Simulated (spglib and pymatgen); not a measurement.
Space group I4₁/amd, origin choice 1 (No. 141); a = b = 5.7453 Å, c = 11.9506 Å, α = β = γ = 90.00°

```json
[
 {"atom": "Na", "site": "4b", "symmetry": "-4m2", "x": "0.0000", "y": "0.0000", "z": "0.5000"},
 {"atom": "Pr", "site": "4a", "symmetry": "-4m2", "x": "0.0000", "y": "0.0000", "z": "0.0000"},
 {"atom": "S", "site": "8e", "symmetry": "2mm.", "x": "0.0000", "y": "0.0000", "z": "0.2389"}
]
```

Q: How many optical modes are there at Γ, of which symmetry, and which show in IR and Raman spectra?

A: Point group 4/mmm, 8 atoms in the primitive cell, 24 modes. Γ = A1g + 3B1g + 4Eg + 3A2u + B2u + 4Eu. Acoustic: A2u + Eu. IR active: 2A2u + 3Eu. Raman active: A1g + 3B1g + 4Eg. Silent: B2u. (Labels as in phonopy's character tables, standard setting.)

Coordinates from mp-675199 of the Materials Project (computed, not measured). Analysis: spglib and pymatgen, 0.01 Å.
